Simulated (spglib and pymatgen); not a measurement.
# NaTmS₂ in R-3m

Space group R-3m, hexagonal axes (No. 166); a = 3.9110 Å, b = 3.9110 Å, c = 19.7953 Å, α = 90.00°, β = 90.00°, γ = 120.00°

```csv
atom,site,symmetry,x,y,z
Na,3b,-3m,0.0000,0.0000,0.5000
Tm,3a,-3m,0.0000,0.0000,0.0000
S,6c,3m,0.0000,0.0000,0.2582
```

Generate every atomic position in the conventional cell.

12 atoms, in fractional coordinates:

```csv
atom,x,y,z
Na,0.0000,0.0000,0.5000
Na,0.3333,0.6667,0.1667
Na,0.6667,0.3333,0.8333
Tm,0.0000,0.0000,0.0000
Tm,0.3333,0.6667,0.6667
Tm,0.6667,0.3333,0.3333
S,0.0000,0.0000,0.2582
S,0.0000,0.0000,0.7418
S,0.3333,0.6667,0.4085
S,0.3333,0.6667,0.9249
S,0.6667,0.3333,0.0751
S,0.6667,0.3333,0.5915
```

The structure is the DFT-relaxed one (GGA, GGA+U or r2SCAN) of Materials Project entry mp-9076. Worked out with spglib and pymatgen to 0.01 Å.
